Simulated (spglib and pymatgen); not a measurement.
## NdS$_{2}$: one structure

NdS2: monoclinic, a = 8.1271 Å, b = 4.0528 Å, c = 8.0708 Å, α = 90.00°, β = 90.05°, γ = 90.00°.

### Question
Give the spacings of the planes (-1 2 3) and (-2 3 1) and the angle between them.

### Answer
d(-1 2 3) = 1.588 Å, d(-2 3 1) = 1.266 Å, angle between normals 27.4°; both lie in the zone [-7 -5 1].

### Question
Give the spacings of the planes (2 3 -1) and (010) and the angle between them.

### Answer
d(2 3 -1) = 1.266 Å, d(010) = 4.053 Å, angle between normals 20.4°; both lie in the zone [102].

### Question
Compute d for (0 3 -2) and (012) and their interplanar angle.

### Answer
d(0 3 -2) = 1.281 Å, d(012) = 2.860 Å, angle between normals 63.6°; both lie in the zone [100].

The structure is the DFT-relaxed one (GGA, GGA+U or r2SCAN) of Materials Project entry mp-13568. Worked out with spglib and pymatgen to 0.01 Å.
